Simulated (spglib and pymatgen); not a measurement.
Mn$_{3}$GeN in I4/mcm

Space group I4/mcm (No. 140); a = 5.2418 Å, b = 5.2418 Å, c = 8.1266 Å, α = 90.00°, β = 90.00°, γ = 90.00°

| atom | site | symmetry | x | y | z |
|---|---|---|---|---|---|
| Mn | 8h | m.2m | 0.3137 | 0.1863 | 0.0000 |
| Mn | 4a | 422 | 0.0000 | 0.0000 | 0.2500 |
| Ge | 4b | -42m | 0.0000 | 0.5000 | 0.2500 |
| N | 4c | 4/m.. | 0.0000 | 0.0000 | 0.0000 |

Generate every atomic position in the conventional cell.

20 atoms, in fractional coordinates:

```tsv
atom	x	y	z
Mn	0.1863	0.3137	0.5000
Mn	0.1863	0.6863	0.0000
Mn	0.3137	0.1863	0.0000
Mn	0.3137	0.8137	0.5000
Mn	0.6863	0.1863	0.5000
Mn	0.6863	0.8137	0.0000
Mn	0.8137	0.3137	0.0000
Mn	0.8137	0.6863	0.5000
Mn	0.0000	0.0000	0.2500
Mn	0.0000	0.0000	0.7500
Mn	0.5000	0.5000	0.2500
Mn	0.5000	0.5000	0.7500
Ge	0.0000	0.5000	0.2500
Ge	0.0000	0.5000	0.7500
Ge	0.5000	0.0000	0.2500
Ge	0.5000	0.0000	0.7500
N	0.0000	0.0000	0.0000
N	0.0000	0.0000	0.5000
N	0.5000	0.5000	0.0000
N	0.5000	0.5000	0.5000
```

Structure: Materials Project mp-1205588, relaxed with DFT. Analysis: spglib and pymatgen, 0.01 Å.
